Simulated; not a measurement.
# Stack of 2H-MoSSe under Hf2NOF MXene, upper layer turned by 180° in a perpendicular field

Aim: how the stack of 2H-MoSSe under Hf2NOF MXene, upper layer turned by 180° screens a field along its normal, and what the field does to its bands. A positive field points along +c.

Program: an electronic-structure code. Level of theory: plane-wave DFT, PBE-D3(BJ), built-in PAW, in the first sound run; inputs show where later runs differ. Results are calculated unless marked as measured.

## 1. The starting structure

The cell holds 8 atoms: 1 Se, 1 Mo, 1 S, 1 F, 2 Hf, 1 N and 1 O. Its edges and angles: a = 3.234 Å, b = 3.234 Å, c = 53.197 Å, α = 90.0°, β = 90.0°, γ = 120.0°. Regions: layer 1: 2H-MoSSe, 3 atoms (1 Se, 1 Mo and 1 S); layer 2: Hf2NOF MXene, 5 atoms (1 F, 2 Hf, 1 N and 1 O). Vacuum lies along c.

## 2. Relaxing the slab

The starting cell is a guess, so the in-plane lattice and the atoms are relaxed first, with the slab cut off from its images along the normal.

input.yaml reads:

```yaml
crystal:
  lattice:
    - [3.23375, 0.0, 0.0]
    - [-1.616875, 2.8005096495, 0.0]
    - [0.0, 0.0, 53.1974124756]
  atoms:
    - { symbol: Se, position: [0.3333333333, 0.6666666667, 0.3956959375] }
    - { symbol: Mo, position: [0.0, 0.0, 0.4296905507] }
    - { symbol: S, position: [0.3333333333, 0.6666666667, 0.4594785769] }
    - { symbol: F, position: [0.0, 0.0, 0.5130526112] }
    - { symbol: Hf, position: [0.6666666667, 0.3333333333, 0.5332133661] }
    - { symbol: "N", position: [0.3333333333, 0.6666666667, 0.5570780566] }
    - { symbol: Hf, position: [0.0, 0.0, 0.580942747] }
    - { symbol: O, position: [0.6666666667, 0.3333333333, 0.6043040625] }
  periodic: [true, true, false]
kpoints:
  mp_grid: { grid: [12, 12, 1] }
hamiltonian:
  xc: pbe
  dispersion: d3bj
scf:
  occupations: { method: fermi_dirac, width: 0.05 }
  convergence: { dr2_threshold: 1.0e-09 }
relax:
  f_tol: 0.004
  max_steps: 90
  cell: {}
output:
  write_potential: true
  write_density: true
  volumetric_format: npy
```

Started as:

```sh
$ dft run input.yaml --threads 4 --pin off --max-ram 6144MiB --backend cpu --events-out ev --progress --plain --runs-dir out
```

Numbers of over 12 decimals in the logs are rounded to 6 here.

The program printed:

```text
Warning: relax.cell: scf.convergence.dr2_threshold = 1e-9 eV is looser than the 1.79734562745e-10 eV advised for a relaxation that steers and ends on the stress (1e-10 eV for each atom of the cell: 8, times the square of relax.cell.stress_2d_tol = 0.05 N/m over 21.1 Å (the atoms' height at the walk's start and 5 Å past either face), 2.370e-2 GPa, over a crystal's default 0.05). What an SCF threshold leaves in a stress goes as its square root, and in the free energy as the threshold itself, and one threshold admits the most on a small cell: [figures from the program's tests cut] Set scf.convergence.dr2_threshold to 1.79734562745e-10 eV or tighter. [rest of the remark cut]
Engine: dft, aarch64-unknown-linux-gnu
Pseudopotentials: kind: paw
Pseudopotential: Se, paw, valence charge 16, recommended cutoff 420 eV (normal), Se.paw
Pseudopotential: Mo, paw, valence charge 14, recommended cutoff 420 eV (normal), Mo.paw
Pseudopotential: S, paw, valence charge 6, recommended cutoff 420 eV (normal), S.paw
Pseudopotential: F, paw, valence charge 7, recommended cutoff 420 eV (normal), F.paw
Pseudopotential: Hf, paw, valence charge 26, recommended cutoff 420 eV (normal), Hf.paw
Pseudopotential: N, paw, valence charge 5, recommended cutoff 420 eV (normal), N.paw
Pseudopotential: O, paw, valence charge 6, recommended cutoff 420 eV (normal), O.paw
Functional definition: PBE
  parameter kappa = 0.804
  parameter beta = 0.066725
  exchange = pbe_x(kappa = kappa, mu = beta*pi^2/3)
  correlation = pbe_c(beta = beta)
Crystal: 8 atoms, lattice volume = 481.764 Å³
Basis set: ecut = 420 eV, 9609 PW (Γ), exchange–correlation on 48×48×720 points (8 copies of the dense FFT grid, shifted against one another)
Bands: 64, of which v1, the nominal top of the filled ones, is band 53 counted from 1 (52 counted from 0)
Symmetry: 6 space group operations
Space group: P3m1 (ITA 156), of the structure as read, at distance tolerance 7.8e-5 Å
k-points: 19 of 144 (time reversal used)
Non-local potential: Se, projectors of the file, l = 0: 2, l = 1: 2, l = 2: 3, l = 3: 1
Non-local potential: Mo, projectors of the file, l = 0: 3, l = 1: 2, l = 2: 2, l = 3: 1
Non-local potential: S, projectors of the file, l = 0: 2, l = 1: 2, l = 2: 2
Non-local potential: F, projectors of the file, l = 0: 2, l = 1: 2, l = 2: 1
Non-local potential: Hf, projectors of the file, l = 0: 3, l = 1: 2, l = 2: 2, l = 3: 3
Non-local potential: N, projectors of the file, l = 0: 2, l = 1: 2, l = 2: 1
Non-local potential: O, projectors of the file, l = 0: 2, l = 1: 2, l = 2: 1
PAW form: soft (Blöchl's): semilocal exchange-correlation on the pseudo side does not see the compensation charge
PAW one-centre angular grid: Se, 590 points (default); XC on 64 Gauss nodes
PAW one-centre angular grid: Mo, 590 points (default); XC on 64 Gauss nodes
PAW one-centre angular grid: S, 110 points (default); XC on 64 Gauss nodes
PAW one-centre angular grid: F, 110 points (default); XC on 64 Gauss nodes
PAW one-centre angular grid: Hf, 590 points (default); XC on 64 Gauss nodes
PAW one-centre angular grid: N, 110 points (default); XC on 64 Gauss nodes
PAW one-centre angular grid: O, 110 points (default); XC on 64 Gauss nodes
Initial density: superposition of atomic densities (neutral atoms: chi_scale 0, normalization atom), corrected by the library's trained network
Initial wavefunctions: pseudopotential atomic-orbital guess
Functional: x = pbe(κ = 0.804, μ = 0.219515), c = pbe(β = 0.066725)
SCF iter   1: F=—  HF=-44540.001021 eV  |F-HF|=—  |Δ(HF+E_count)|=         —  Δρ=4.51e-3  dr2=2.56e0  ethr=1.77e-3  ⟨swp⟩=13.4  Hψ=7874  notcnv=0  defer=12
preconditioner: auto → LDOS  [metal: Δε(μ)=0.025 eV  Ē_g=12.248 eV  σ=0.050 eV  W_gap=0.13  n_scr=34 (ndim 8)  ℏωp=14.4 eV  f_vac=0.735  D(μ)=4.75/eV (n_scr^D=22)  β→1.0]
SCF iter   2: F=—  HF=-44539.956689 eV  |F-HF|=—  |Δ(HF+E_count)|=   4.43e-2  Δρ=1.93e-3  dr2=8.63e-2  ethr=1.77e-3  ⟨swp⟩=2.2  Hψ=1661  notcnv=0  defer=48
SCF iter   3: F=—  HF=-44539.953897 eV  |F-HF|=—  |Δ(HF+E_count)|=   2.79e-3  Δρ=1.34e-3  dr2=1.08e-2  ethr=8.14e-5  ⟨swp⟩=3.5  Hψ=2772  notcnv=0  defer=50
SCF iter   4: F=—  HF=-44539.952899 eV  |F-HF|=—  |Δ(HF+E_count)|=   9.98e-4  Δρ=5.01e-4  dr2=1.91e-3  ethr=1.02e-5  ⟨swp⟩=3.4  Hψ=2790  notcnv=0  defer=50
SCF iter   5: F=—  HF=-44539.952718 eV  |F-HF|=—  |Δ(HF+E_count)|=   1.81e-4  Δρ=1.57e-4  dr2=2.03e-4  ethr=1.80e-6  ⟨swp⟩=3.2  Hψ=2433  notcnv=0  defer=50
SCF iter   6: F=—  HF=-44539.952692 eV  |F-HF|=—  |Δ(HF+E_count)|=   2.64e-5  Δρ=3.83e-5  dr2=1.95e-5  ethr=1.92e-7  ⟨swp⟩=3.7  Hψ=2915  notcnv=0  defer=50
SCF iter   7: F=—  HF=-44539.952697 eV  |F-HF|=—  |Δ(HF+E_count)|=   4.70e-6  Δρ=2.04e-5  dr2=3.41e-6  ethr=1.84e-8  ⟨swp⟩=3.6  Hψ=3005  notcnv=0  defer=50
SCF iter   8: F=—  HF=-44539.952498 eV  |F-HF|=—  |Δ(HF+E_count)|=   1.98e-4  Δρ=6.46e-6  dr2=5.59e-7  ethr=3.22e-9  ⟨swp⟩=3.1  Hψ=2822  notcnv=0  defer=50
SCF iter   9: F=—  HF=-44539.952499 eV  |F-HF|=—  |Δ(HF+E_count)|=   2.17e-7  Δρ=2.07e-6  dr2=2.88e-8  ethr=5.28e-10  ⟨swp⟩=3.5  Hψ=2496  notcnv=0  defer=50
SCF iter  10: F=—  HF=-44539.952499 eV  |F-HF|=—  |Δ(HF+E_count)|=   6.52e-8  Δρ=6.16e-7  dr2=3.54e-9  ethr=2.72e-11  ⟨swp⟩=3.6  Hψ=2878  notcnv=0  defer=50
SCF iter  11: F=-44539.952499 eV  HF=-44539.952499 eV  |F-HF|=2.52e-9  |Δ(HF+E_count)|=   4.05e-8  Δρ=2.36e-7  dr2=3.77e-10  ethr=1.00e-12  ⟨swp⟩=14.1  Hψ=12165  notcnv=0
SCF 1 converged in 11 iterations: F = -44539.952499 eV  dr2 = 3.77e-10
  greatest PAW one-centre occupation: 1.000 electrons in one spin orbital (limit 2), on the Se atom at site 0 (counted from 0), in its partial waves of l = 2
relax step   1: F+E_penalty+E_count = -44539.95249862 eV  Δ(F+E_penalty+E_count) = +0.000e0 eV  max|allowed force component| = 3.524e0 eV/Å  Δτ_max = 0.0000 Å  P = -5.327 N/m  Ω = 481.764 Å³  fix = [c, alpha, beta]  reactions: c +0.000 N/m  (11 SCF iters, accepted)
Crystal: 8 atoms, lattice volume = 478.281 Å³
Basis set: ecut = 420 eV, 9525 PW (Γ), exchange–correlation on 48×48×720 points (8 copies of the dense FFT grid, shifted against one another)
Initial density: handed on by an earlier stage of this run
Initial wavefunctions: those handed on with the density
iter 1 solved again at ethr=1.18e-3 eV; its pass at ethr=3.10e-3 eV (dr2=1.25e0 eV) is discarded
SCF iter   1: F=—  HF=-44541.037519 eV  |F-HF|=—  |Δ(HF+E_count)|=         —  Δρ=9.61e-3  dr2=1.27e0  ethr=1.18e-3  ⟨swp⟩=2.8  Hψ=7385  notcnv=0
[...]
relax step   6: F+E_penalty+E_count = -44540.83336404 eV  Δ(F+E_penalty+E_count) = -1.344e-4 eV  max|allowed force component| = 2.136e-2 eV/Å  Δτ_max = 0.0025 Å  P = +0.005 N/m  Ω = 472.884 Å³  energy of the carried Pulay correction = +4.535e-3 eV  fix = [c, alpha, beta]  reactions: c +0.000 N/m  (7 SCF iters, accepted)
relax step   7: F+E_penalty+E_count = -44540.83338417 eV  Δ(F+E_penalty+E_count) = -2.013e-5 eV  max|allowed force component| = 1.069e-2 eV/Å  Δτ_max = 0.0012 Å  P = +0.001 N/m  Ω = 472.875 Å³  energy of the carried Pulay correction = +4.540e-3 eV  fix = [c, alpha, beta]  reactions: c +0.000 N/m  (7 SCF iters, accepted)
relax step   8: F+E_penalty+E_count = -44540.83339138 eV  Δ(F+E_penalty+E_count) = -7.208e-6 eV  max|allowed force component| = 4.081e-3 eV/Å  Δτ_max = 0.0005 Å  P = -0.003 N/m  Ω = 472.870 Å³  energy of the carried Pulay correction = +4.543e-3 eV  fix = [c, alpha, beta]  reactions: c -0.000 N/m  (5 SCF iters, accepted)
relax step   9: F+E_penalty+E_count = -44540.83339910 eV  Δ(F+E_penalty+E_count) = -7.717e-6 eV  max|allowed force component| = 3.860e-4 eV/Å  Δτ_max = 0.0004 Å  P = +0.003 N/m  Ω = 472.857 Å³  energy of the carried Pulay correction = +4.550e-3 eV  fix = [c, alpha, beta]  reactions: c +0.000 N/m  (5 SCF iters, accepted)
relax step  10: F+E_penalty+E_count = -44540.82933013 eV  Δ(F+E_penalty+E_count) = +4.069e-3 eV  max|allowed force component| = 1.072e-3 eV/Å  Δτ_max = 0.0000 Å  P = -0.087 N/m  Ω = 472.857 Å³  fix = [c, alpha, beta]  reactions: c -0.000 N/m  stress off target by 8.72e-2 N/m on what of the cell is left free  SCF on the basis re-selected at this cell (its energy is not comparable with the rows above)  (6 SCF iters)
relax step  11: F+E_penalty+E_count = -44540.82945278 eV  Δ(F+E_penalty+E_count) = -1.226e-4 eV  max|allowed force component| = 8.104e-4 eV/Å  Δτ_max = 0.0008 Å  P = +0.002 N/m  Ω = 472.643 Å³  energy of the carried Pulay correction = +1.113e-4 eV  fix = [c, alpha, beta]  reactions: c +0.000 N/m  (7 SCF iters, accepted)
iter 1 solved again at ethr=2.70e-7 eV; its pass at ethr=3.10e-3 eV (dr2=2.86e-4 eV) is discarded
SCF iter   1: F=—  HF=-44540.829584 eV  |F-HF|=—  |Δ(HF+E_count)|=         —  Δρ=2.43e-6  dr2=1.83e-8  ethr=2.70e-7  ⟨swp⟩=6.8  Hψ=13900  notcnv=0
eigensolver tolerance schedule: the retry pair's looser diagonalisation over-reported the residual by 15619.93 of it (diagonalisation noise at an unbounded share of the residual, at the tolerance the schedule requests for it); recorded, not acted on — ethr = c·dr2/N_el stays at c = 1.0e-1
preconditioner: auto → LDOS  [insulator: Δε(μ)=0.171 eV  Ē_g=12.386 eV  σ=0.050 eV  W_gap=0.61  n_scr=36 (ndim 8)  ℏωp=14.5 eV  f_vac=0.738  D(μ)=1.35/eV (n_scr^D=12)  ε∞_Penn≈2.4  β→1.0]
SCF iter   2: F=—  HF=-44540.829353 eV  |F-HF|=—  |Δ(HF+E_count)|=   2.31e-4  Δρ=3.54e-6  dr2=9.16e-8  ethr=1.73e-11  ⟨swp⟩=7.4  Hψ=6310  notcnv=0
SCF iter   3: F=—  HF=-44540.829353 eV  |F-HF|=—  |Δ(HF+E_count)|=   8.48e-9  Δρ=1.05e-6  dr2=4.43e-9  ethr=1.73e-11  ⟨swp⟩=3.1  Hψ=2312  notcnv=0
SCF iter   4: F=—  HF=-44540.829353 eV  |F-HF|=—  |Δ(HF+E_count)|=  1.53e-10  Δρ=6.64e-7  dr2=2.82e-9  ethr=4.18e-12  ⟨swp⟩=3.2  Hψ=2372  notcnv=0
SCF iter   5: F=-44540.829353 eV  HF=-44540.829353 eV  |F-HF|=1.40e-9  |Δ(HF+E_count)|=   1.01e-9  Δρ=2.16e-7  dr2=2.89e-10  ethr=1.00e-12  ⟨swp⟩=18.3  Hψ=12721  notcnv=0
SCF 12 converged in 5 iterations: F = -44540.829353 eV  dr2 = 2.89e-10
relax step  12: F+E_penalty+E_count = -44540.82935260 eV  Δ(F+E_penalty+E_count) = +1.002e-4 eV  max|allowed force component| = 8.142e-4 eV/Å  Δτ_max = 0.0000 Å  P = +0.001 N/m  Ω = 472.643 Å³  fix = [c, alpha, beta]  reactions: c +0.000 N/m  stress off target by 9.60e-4 N/m on what of the cell is left free  SCF on the basis re-selected at this cell (its energy is not comparable with the rows above)  (5 SCF iters)
basis re-selected at this cell: Δ(F+E_penalty+E_count) = +1.002e-4 eV, ΔP = -0.001 N/m vs the last step (what re-selecting the basis moved, of the pressure what is left beyond the Pulay correction that the steps carried, after the strain that the cell walked since its last selection, with what the two solves' SCF thresholds leave and, on support functions, any second-order correction that the steps lacked; it is no m [...]
WARN: The output density's exchange-correlation potential varies sharply where the density is thin. Do not read a vacuum level from v_tot or v_xc, or from such a field of the output density. On a cell that repeats whose density bears no net charge and no dipole along the vacuum's axis use v_es (v_loc + v_h of the components); under efield.dipole_correction with no amplitude use v_es + v_field, which holds any externa [...]
SCF converged after 5 iterations
Free energy (F): -44540.829353 eV
Harris-Foulkes:  -44540.829353 eV  (|F-HF|=1.40e-9)
Internal energy: -44540.816600 eV  (E = F + TS)
E sigma→0 (E₀):  -44540.822976 eV
Entropy (-TS):   -0.012753 eV (-1.594 meV/atom)
Fermi energy:    -4.320008 eV
--- Per-component energies (eV) ---
  E_band       = -2643.941344
  E_kinetic    = 2030.194493
  E_local      = -1050613.656030  (includes V_loc(G=0)·N_el)
  E_nonlocal   = -2745.526863
  E_hartree    = 523554.503382
  E_xc         = -1200.825061
  E_vxc        = -1223.292577  (∫ρ·V_xc dr)
  E_paw        = -20052.425518  (= ΣΔE_a)
  E_vpaw       = 2799.334091  (= ΣTr[D̂ρ^β])
  E_aug_tail   = 0.004059  (compensation charges beyond the density's cutoff)
  E_ewald      = 504489.124984
  E_disp       = -2.210046  (pairwise vdW)
  E_smearing   = -0.012753  (= −TS)
  E_closure    = -0.000000  (closes the sum)
  Σ components = -44540.829353   (vs F -44540.829353, Δ=0.00e0)
--- Forces (eV/Å), atoms counted from 1 ---
  atom   1  Se     0.00000000     0.00000000     0.00014266
  atom   2  Mo    -0.00000000     0.00000000     0.00009128
  atom   3  S      0.00000000     0.00000000    -0.00059966
  atom   4  F      0.00000000     0.00000000    -0.00081412
  atom   5  Hf    -0.00000000     0.00000000     0.00051141
  atom   6  N      0.00000000     0.00000000     0.00034914
  atom   7  Hf    -0.00000000     0.00000000     0.00031578
  atom   8  O      0.00000000     0.00000000     0.00000457
  max |Σ_I F_I| component: 1.07e-6 eV/Å
--- 2D stress c σ (N/m, compression-positive) ---
        0.000960      -0.000000       0.000000
        0.000000       0.000960       0.000000
        0.000000       0.000000       0.000000
  P = ½ c Tr σ = 0.0010 N/m
--- Band table (eV; the first three rows and the last of 19) ---
  k-point 0: bands = [... 49 lower, -7.0433, -7.0433, -6.0947, -3.9305, -3.9305, -3.9236, -3.1161, -3.0457, ... 7 higher]
  k-point 1: bands = [... 49 lower, -7.1797, -7.0105, -6.1142, -4.2850, -3.7833, -3.7648, -3.2580, -3.1573, ... 7 higher]
  k-point 2: bands = [... 49 lower, -7.4001, -7.1109, -6.2927, -4.8264, -3.8333, -3.6684, -3.3481, -3.3363, ... 7 higher]
  k-point 18: bands = [... 49 lower, -8.6008, -8.1679, -5.9420, -4.2193, -3.7618, -3.5851, -3.2154, -2.7825, ... 7 higher]
  the weakly bound empty levels are not read free of the cell's end (no_gap_told)
--- Relaxed structure (10 steps of the walk, 10 accepted, 2 SCFs on fresh bases) ---
  F+E_penalty+E_count = -44540.82935260 eV   max|allowed force component| = 8.142e-4 eV/Å   (the final SCF, on the basis selected at the relaxed cell)
  cell:  # Å, volume = 472.6429 Å³
    - [3.202993, 0, 0]
    - [-1.601497, 2.773873, 0]
    - [0, 0, 53.1974124756]
  atoms:
    - { symbol: Se, position: [0.333333, 0.666667, 0.397568] }
    - { symbol: Mo, position: [-1.8503717076816693e-17, -3.2381504885438854e-17, 0.429863] }
    - { symbol: S, position: [0.333333, 0.666667, 0.458689] }
    - { symbol: F, position: [-1.8503717076816764e-17, -3.2381504885439156e-17, 0.509643] }
    - { symbol: Hf, position: [0.666667, 0.333333, 0.534971] }
    - { symbol: N, position: [0.333333, 0.666667, 0.558314] }
    - { symbol: Hf, position: [-1.8503717076816792e-17, -3.238150488543905e-17, 0.582765] }
    - { symbol: O, position: [0.666667, 0.333333, 0.601644] }
```

Elapsed: 3.3 min, on 4 threads of Arm Neoverse V2, shared host; peak memory 1.4 GiB; 13 min of CPU time.

Step by step:

| step | energy less that of the first step (eV) | largest force component (eV/Å) | volume (Å³) |
| --- | --- | --- | --- |
| 1 | 0.0000 | 3.5240 | 481.76 |
| 2 | -0.8024 | 1.2740 | 478.28 |
| 3 | -0.8582 | 0.2919 | 471.68 |
| 4 | -0.8789 | 0.0949 | 474.22 |
| 5 | -0.8807 | 0.0389 | 472.97 |
| 6 | -0.8809 | 0.0214 | 472.88 |
| 7 | -0.8809 | 0.0107 | 472.88 |
| 8 | -0.8809 | 0.0041 | 472.87 |
| 9 | -0.8809 | 0.0004 | 472.86 |
| 10* | -0.8768 | 0.0011 | 472.86 |
| 11 | -0.8770 | 0.0008 | 472.64 |
| 12* | -0.8769 | 0.0008 | 472.64 |

Relaxation steps marked * repeat the geometry before them on a plane-wave basis chosen anew for their cell, so energy and pressure can jump there.

Forces are held to the 6 operations that the run works with; a distortion that breaks them can't arise in this run.

| cell as run | before | after | change |
| --- | --- | --- | --- |
| a (Å) | 3.234 | 3.203 | -1.0 % |
| b (Å) | 3.234 | 3.203 | -1.0 % |

The atoms that moved most (Å, along periodic axes as changes of fractional coordinates times the final cell, across vacuum about the mean position):

| atom | dx | dy | dz | length |
| --- | --- | --- | --- | --- |
| F4 | 0.000 | 0.000 | -0.181 | 0.181 |
| O8 | 0.000 | 0.000 | -0.141 | 0.141 |
| Se1 | 0.000 | 0.000 | 0.100 | 0.100 |
| Hf7 | 0.000 | 0.000 | 0.097 | 0.097 |
| Hf5 | 0.000 | 0.000 | 0.093 | 0.093 |
| N6 | 0.000 | 0.000 | 0.066 | 0.066 |
| S3 | 0.000 | 0.000 | -0.042 | 0.042 |
| Mo2 | 0.000 | 0.000 | 0.009 | 0.009 |

Numbers from this step:

| Quantity | Value |
| --- | --- |
| energy at zero smearing | -44540.8230 eV |

The lattice constant a goes from 3.234 to 3.203 Å.

(Continued in part 2 of 3.)

[Logs are printed without paths, hosts, clocks, repeated set-up lines and the standing remarks that a program may print on its own settings, such as how far it seeks lower states.]

[Hosts, paths, dates, database ids (printed as entryN), source tags and the programs' standing remarks are cut or masked in the printed files.]

[Maps of the electrostatic potential energy from the program leave out the sawtooth potential of an applied field or a dipole correction, so their vacuum need not be flat; planar profiles and work functions include it.]
